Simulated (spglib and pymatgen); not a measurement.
**PrInCu: a form to analyse**

```
CELL_PARAMETERS angstrom
      7.64597     0.00000     0.00000
     -3.82298     6.62160     0.00000
      0.00000     0.00000     4.07113
ATOMIC_POSITIONS crystal
  Pr 0.41558 0.41558 0.50000
  Pr 0.00000 0.58442 0.50000
  Pr 0.58442 0.00000 0.50000
  In 0.75525 0.75525 0.00000
  In 0.00000 0.24475 0.00000
  In 0.24475 0.00000 0.00000
  Cu 0.66667 0.33333 0.00000
  Cu 0.33333 0.66667 0.00000
  Cu 0.00000 0.00000 0.50000
```

Question: Compute the reciprocal basis b1, b2, b3 (a_i·b_j = 2π δ_ij).

Answer: rows in 1/Å:
```
0.8218  0.4744  0.0000
0.0000  0.9489  0.0000
0.0000  0.0000  1.5434
```

Zone volume 1.203 Å⁻³.

Question: Reduce the Γ-centred 4×4×6 Monkhorst–Pack mesh by symmetry and time reversal: how many points are left?

Answer: 16 of 96.

Structure: Materials Project mp-1080085, relaxed with DFT. By spglib and pymatgen, symprec 0.01 Å.
